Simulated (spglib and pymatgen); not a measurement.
**Ba3MgSb2O9: one structure**

Space group P6₃/mmc (No. 194); a = b = 5.934 Å, c = 14.658 Å, α = β = 90.00°, γ = 120.00°

```tsv
atom	site	symmetry	x	y	z
Ba	4f	3m.	0.6667	0.3333	0.0879
Ba	2b	-6m2	0.0000	0.0000	0.2500
Mg	2a	-3m.	0.0000	0.0000	0.0000
Sb	4f	3m.	0.3333	0.6667	0.1515
O	12k	.m.	0.1691	0.3382	0.0837
O	6h	mm2	0.0366	0.5183	0.2500
```

Task: With the formal charges Ba +2, Mg +2, Sb +5, O -2, give the electrostatic site potentials and the Ewald energy per formula unit.

Result: Ewald energy -534.16 eV per Ba3MgSb2O9 (-51539 kJ/mol). Potentials: Ba (4f) -18.60 V, Ba (2b) -18.13 V, Mg (2a) -30.24 V, Sb (4f) -48.27 V, O (12k) 21.74 V, O (6h) 25.59 V (zero of potential: the cell average). This is the point-charge term alone, without repulsion, polarisation or covalency.

The structure is the DFT-relaxed one (GGA, GGA+U or r2SCAN) of Materials Project entry mp-16978. Analysis: spglib and pymatgen, 0.01 Å.
